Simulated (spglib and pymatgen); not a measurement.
```yaml
crystal:
  lattice:
    - [6.41461, -3.77070, 0.00000]
    - [6.41461, 3.77070, 0.00000]
    - [-0.44504, 0.00000, 7.47719]
  atoms:
    - { symbol: K, position: [0.49905, 0.79357, 0.36479] }
    - { symbol: K, position: [0.50095, 0.20643, 0.63521] }
    - { symbol: K, position: [0.20643, 0.50095, 0.13521] }
    - { symbol: K, position: [0.79357, 0.49905, 0.86479] }
    - { symbol: Se, position: [0.92681, 0.28527, 0.37115] }
    - { symbol: Se, position: [0.07319, 0.71473, 0.62885] }
    - { symbol: Se, position: [0.71473, 0.07319, 0.12885] }
    - { symbol: Se, position: [0.28527, 0.92681, 0.87115] }
    - { symbol: O, position: [0.75517, 0.35425, 0.52389] }
    - { symbol: O, position: [0.24483, 0.64575, 0.47611] }
    - { symbol: O, position: [0.64575, 0.24483, 0.97611] }
    - { symbol: O, position: [0.35425, 0.75517, 0.02389] }
    - { symbol: O, position: [0.85893, 0.46467, 0.22603] }
    - { symbol: O, position: [0.14107, 0.53533, 0.77397] }
    - { symbol: O, position: [0.53533, 0.14107, 0.27397] }
    - { symbol: O, position: [0.46467, 0.85893, 0.72603] }
    - { symbol: O, position: [0.16393, 0.18699, 0.44322] }
    - { symbol: O, position: [0.83607, 0.81301, 0.55678] }
    - { symbol: O, position: [0.81301, 0.83607, 0.05678] }
    - { symbol: O, position: [0.18699, 0.16393, 0.94322] }
    - { symbol: O, position: [0.93522, 0.06478, 0.25000] }
    - { symbol: O, position: [0.06478, 0.93522, 0.75000] }
```

Q: Find the space group, the conventional cell and the occupied Wyckoff positions.

A: Monoclinic, point group 2/m, Pearson symbol mS44; the primitive cell holds 22 atoms. Sites, in one of the equivalent choices of origin:

Space group C2/c (No. 15); a = 12.8292 Å, b = 7.5414 Å, c = 7.4904 Å, α = γ = 90.00°, β = 93.41°

| atom | site | symmetry | x | y | z |
|---|---|---|---|---|---|
| K | 8f | 1 | 0.3537 | 0.1473 | 0.1352 |
| Se | 8f | 1 | 0.1060 | 0.1792 | 0.3711 |
| O | 8f | 1 | 0.0547 | 0.7005 | 0.0239 |
| O | 8f | 1 | 0.1618 | 0.3029 | 0.2260 |
| O | 8f | 1 | 0.1755 | 0.0115 | 0.4432 |
| O | 4e | 2 | 0.0000 | 0.0648 | 0.2500 |

The structure is the DFT-relaxed one (GGA, GGA+U or r2SCAN) of Materials Project entry mp-1190160. Analysis: spglib and pymatgen, 0.01 Å.
